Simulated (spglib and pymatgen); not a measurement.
Space group P6₃/mmc (No. 194); a = b = 5.9621 Å, c = 14.6174 Å, α = β = 90.00°, γ = 120.00°

| atom | site | symmetry | x | y | z |
|---|---|---|---|---|---|
| Ba | 4f | 3m. | 0.6667 | 0.3333 | 0.0946 |
| Ba | 2b | -6m2 | 0.0000 | 0.0000 | 0.2500 |
| Y | 2a | -3m. | 0.0000 | 0.0000 | 0.0000 |
| Ru | 4f | 3m. | 0.3333 | 0.6667 | 0.1644 |
| O | 12k | .m. | 0.1762 | 0.3524 | 0.0884 |
| O | 6h | mm2 | 0.0198 | 0.5099 | 0.2500 |

All Ba atoms are moved by 0.15 Å along [110], the rest is kept.

Question: What space group results, and how do the sites split?

Answer: Orthorhombic, point group mm2 (order 4, from 24), Pearson symbol oS60. (No energy is implied.) Sites in one of the equivalent settings:

Space group Ama2 (No. 40); a = 14.6174 Å, b = 10.3267 Å, c = 5.9621 Å, α = β = γ = 90.00°

```json
[
 {"atom": "Ba", "site": "8c", "symmetry": "1", "x": "0.0946", "y": "0.1667", "z": "0.5252"},
 {"atom": "Ba", "site": "4b", "symmetry": "m..", "x": "0.2500", "y": "0.0000", "z": "0.0252"},
 {"atom": "Y", "site": "4a", "symmetry": "..2", "x": "0.0000", "y": "0.0000", "z": "0.0000"},
 {"atom": "Ru", "site": "8c", "symmetry": "1", "x": "0.1644", "y": "0.3333", "z": "0.0000"},
 {"atom": "O", "site": "8c", "symmetry": "1", "x": "0.0884", "y": "0.4119", "z": "0.2357"},
 {"atom": "O", "site": "8c", "symmetry": "1", "x": "0.5884", "y": "0.0881", "z": "0.2643"},
 {"atom": "O", "site": "8c", "symmetry": "1", "x": "0.0884", "y": "0.1762", "z": "0.0000"},
 {"atom": "O", "site": "4b", "symmetry": "m..", "x": "0.2500", "y": "0.2549", "z": "0.2352"},
 {"atom": "O", "site": "4b", "symmetry": "m..", "x": "0.7500", "y": "0.2451", "z": "0.2648"},
 {"atom": "O", "site": "4b", "symmetry": "m..", "x": "0.2500", "y": "0.4901", "z": "0.0000"}
]
```

Coordinates from mp-18701 of the Materials Project (computed, not measured). (spglib and pymatgen; tolerance 0.01 Å.)
